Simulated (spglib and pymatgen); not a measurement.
Er2Re2Si2C in C2/m

```cif
data_C2Er4Re4Si4
_chemical_formula_sum 'Er4 Si4 Re4 C2'
_space_group_name_H-M_alt 'C2/m'
_space_group_IT_number 12
_space_group_name_Hall '-C 2y'
_cell_length_a 10.89724
_cell_length_b 3.97785
_cell_length_c 6.88460
_cell_angle_alpha 90.000
_cell_angle_beta 127.428
_cell_angle_gamma 90.000
loop_
_atom_site_label
_atom_site_type_symbol
_atom_site_symmetry_multiplicity
_atom_site_Wyckoff_symbol
_atom_site_fract_x
_atom_site_fract_y
_atom_site_fract_z
_atom_site_occupancy
Er1 Er 4 i 0.07198 0.50000 0.29880 1
Si1 Si 4 i 0.14128 0.00000 0.67913 1
Re1 Re 4 i 0.20766 0.00000 0.09392 1
C1 C 2 a 0.00000 0.00000 0.00000 1
```

Problem. Describe the stacking of atomic layers parallel to (110) and the surface mesh of an ideal cut.

Solution. Surface mesh 5.800 Å × 5.954 Å, angle 108.3°, area 32.79 Å². The stacking repeats (up to a lateral shift) every 3.614 Å. Layers (atoms within 0.1 Å grouped), per mesh:

| layer | height (Å) | atoms | gap to next (Å) |
|---|---|---|---|
| 1 | 0.00 | Re | 0.24 |
| 2 | 0.24 | Si | 0.51 |
| 3 | 0.75 | C | 0.51 |
| 4 | 1.26 | Si | 0.24 |
| 5 | 1.50 | Re | 0.80 |
| 6 | 2.30 | Er | 0.52 |
| 7 | 2.82 | Er | 0.80 |

Structure: Materials Project mp-1025362, relaxed with DFT. Analysis: spglib and pymatgen, 0.01 Å.
